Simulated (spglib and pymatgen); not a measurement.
Space group P2₁2₁2₁ (No. 19); a = 4.1383 Å, b = 6.7982 Å, c = 13.5287 Å, α = β = γ = 90.00°

| atom | site | symmetry | x | y | z |
|---|---|---|---|---|---|
| Lu | 4a | 1 | 0.2268 | 0.2892 | 0.1291 |
| Ag | 4a | 1 | 0.0076 | 0.7900 | 0.1231 |
| Se | 4a | 1 | 0.2742 | 0.5844 | 0.2742 |
| Se | 4a | 1 | 0.2306 | 0.0182 | 0.9719 |

Question: Treat the ions as point charges Lu +3, Ag +1, Se -2: what are the Madelung potentials and the lattice sum per formula unit?

Answer: Ewald energy -77.16 eV per LuAgSe2 (-7445 kJ/mol). Potentials: Lu (4a) -23.83 V, Ag (4a) -11.04 V, Se (4a at 0.274, 0.584, 0.274) 18.02 V, Se (4a at 0.231, 0.018, 0.972) 17.87 V (zero of potential: the cell average). This is the point-charge term alone, without repulsion, polarisation or covalency.

The structure is the DFT-relaxed one (GGA, GGA+U or r2SCAN) of Materials Project entry mp-1189356. Analysis: spglib and pymatgen, 0.01 Å.
